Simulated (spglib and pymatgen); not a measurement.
Space group Immm (No. 71); a = 4.0724 Å, b = 6.4654 Å, c = 13.4496 Å, α = 90.00°, β = 90.00°, γ = 90.00°

```json
[
 {"atom": "Lu", "site": "2d", "symmetry": "mmm", "x": "0.0000", "y": "0.5000", "z": "0.0000"},
 {"atom": "Lu", "site": "4i", "symmetry": "mm2", "x": "0.0000", "y": "0.0000", "z": "0.1276"},
 {"atom": "Si", "site": "4j", "symmetry": "mm2", "x": "0.0000", "y": "0.5000", "z": "0.2171"},
 {"atom": "Si", "site": "4h", "symmetry": "m2m", "x": "0.5000", "y": "0.1864", "z": "0.0000"},
 {"atom": "Cu", "site": "8l", "symmetry": "m..", "x": "0.0000", "y": "0.1914", "z": "0.3302"}
]
```

Q: List all atoms of the conventional cell.

A: 22 atoms, in fractional coordinates:

| atom | x | y | z |
|---|---|---|---|
| Lu | 0.0000 | 0.5000 | 0.0000 |
| Lu | 0.5000 | 0.0000 | 0.5000 |
| Lu | 0.0000 | 0.0000 | 0.1276 |
| Lu | 0.0000 | 0.0000 | 0.8724 |
| Lu | 0.5000 | 0.5000 | 0.3724 |
| Lu | 0.5000 | 0.5000 | 0.6276 |
| Si | 0.0000 | 0.5000 | 0.2171 |
| Si | 0.0000 | 0.5000 | 0.7829 |
| Si | 0.5000 | 0.0000 | 0.2829 |
| Si | 0.5000 | 0.0000 | 0.7171 |
| Si | 0.0000 | 0.3136 | 0.5000 |
| Si | 0.0000 | 0.6864 | 0.5000 |
| Si | 0.5000 | 0.1864 | 0.0000 |
| Si | 0.5000 | 0.8136 | 0.0000 |
| Cu | 0.0000 | 0.1914 | 0.3302 |
| Cu | 0.0000 | 0.1914 | 0.6698 |
| Cu | 0.0000 | 0.8086 | 0.3302 |
| Cu | 0.0000 | 0.8086 | 0.6698 |
| Cu | 0.5000 | 0.3086 | 0.1698 |
| Cu | 0.5000 | 0.3086 | 0.8302 |
| Cu | 0.5000 | 0.6914 | 0.1698 |
| Cu | 0.5000 | 0.6914 | 0.8302 |

Coordinates from mp-1102095 of the Materials Project (computed, not measured). Worked out with spglib and pymatgen to 0.01 Å.
